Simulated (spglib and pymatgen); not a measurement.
Na3Hg: one structure

Space group I4/mmm (No. 139); a = b = 4.902 Å, c = 9.220 Å, α = β = γ = 90.00°

```tsv
atom	site	symmetry	x	y	z
Na	4d	-4m2	0.0000	0.5000	0.2500
Na	2b	4/mmm	0.0000	0.0000	0.5000
Hg	2a	4/mmm	0.0000	0.0000	0.0000
```

Problem. Which lines does a powder of this crystal give with neutron radiation (λ = 1.5401 Å)?

Solution. Simulated powder pattern, neutron, λ = 1.5401 Å (kinematic, ideal powder, no thermal factors, coherent scattering alone; the 30 strongest lines at most, above 1 %, up to 2θ = 90°):

```tsv
2θ (°)	d (Å)	I/Imax (%)	hkl
19.23	4.610	10.0	(002)
20.50	4.328	35	(101)
25.67	3.466	11	(110)
32.28	2.770	100	(112)
34.40	2.604	13	(103)
36.62	2.451	40	(200)
39.03	2.305	18	(004)
41.69	2.164	9.3	(202)
42.33	2.133	18	(211)
47.31	1.919	7.4	(114)
51.12	1.785	13	(213)
52.76	1.733	21	(220)
53.00	1.726	6.2	(105)
54.60	1.679	40	(204)
63.22	1.469	63	(312)
66.15	1.411	8.8	(215)
66.48	1.405	30	(116)
67.55	1.385	29	(224)
69.86	1.345	8.2	(321)
73.55	1.286	7.6	(314)
76.54	1.243	7.3	(323)
77.86	1.225	12	(400)
81.55	1.179	6.8	(411)
83.85	1.152	5.6	(008)
86.01	1.129	6.4	(217)
86.81	1.121	22	(332)
87.98	1.109	6.3	(413)
89.27	1.096	21	(420)
89.45	1.094	6.2	(325)
89.76	1.091	42	(316)
```

Structure: Materials Project mp-1186050, relaxed with DFT. (spglib and pymatgen; tolerance 0.01 Å.)
